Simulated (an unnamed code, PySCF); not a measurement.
Input for the unnamed code:
Input for the unnamed code:
```yaml
crystal:
  periodic: [false, false, false]
  atoms:
    - {symbol: C, position_ang: [-2.31843446, 0.28439771, 1.24196440]}
    - {symbol: C, position_ang: [-1.45010950, -0.12525503, 0.07544291]}
    - {symbol: O, position_ang: [-0.05452132, -0.21006140, 0.51966858]}
    - {symbol: C, position_ang: [1.07534686, -0.01470810, -0.63901067]}
    - {symbol: C, position_ang: [2.36925533, -0.15519508, 0.00078978]}
    - {symbol: O, position_ang: [0.63097104, 0.15746769, -1.68995539]}
    - {symbol: H, position_ang: [-2.23875717, -0.42724773, 2.06031546]}
    - {symbol: H, position_ang: [-3.35538710, 0.30505176, 0.91865559]}
    - {symbol: H, position_ang: [-2.06286145, 1.28119227, 1.59772560]}
    - {symbol: H, position_ang: [-1.70409230, -1.12088312, -0.29252617]}
    - {symbol: H, position_ang: [-1.51385846, 0.58976437, -0.75023359]}
    - {symbol: H, position_ang: [0.07317367, 0.40909603, 1.26785919]}
    - {symbol: H, position_ang: [2.38272608, -0.99973253, 0.68982188]}
    - {symbol: H, position_ang: [3.12762669, -0.29607056, -0.76999241]}
    - {symbol: H, position_ang: [2.62348295, 0.74414236, 0.56555022]}
basis:
  gaussian:
    orbitals: cc-pVDZ
hamiltonian:
  xc: hf
total_charge: 1
accuracy: high
```

Give the equivalent PySCF input.

This is not unique; one that fits is 
```python
from pyscf import gto, scf

mol = gto.Mole()
mol.atom = '''
    C    -2.31843446    0.28439771    1.24196440
    C    -1.45010950   -0.12525503    0.07544291
    O    -0.05452132   -0.21006140    0.51966858
    C     1.07534686   -0.01470810   -0.63901067
    C     2.36925533   -0.15519508    0.00078978
    O     0.63097104    0.15746769   -1.68995539
    H    -2.23875717   -0.42724773    2.06031546
    H    -3.35538710    0.30505176    0.91865559
    H    -2.06286145    1.28119227    1.59772560
    H    -1.70409230   -1.12088312   -0.29252617
    H    -1.51385846    0.58976437   -0.75023359
    H     0.07317367    0.40909603    1.26785919
    H     2.38272608   -0.99973253    0.68982188
    H     3.12762669   -0.29607056   -0.76999241
    H     2.62348295    0.74414236    0.56555022
'''
mol.basis = 'cc-pvdz'
mol.charge = 1
mol.verbose = 4
mol.build()

mf = scf.RHF(mol)
mf.kernel()
```

Both were run: the unnamed code gave -306.191554 Eh and PySCF -306.191554 Eh, 0.000 mEh apart.
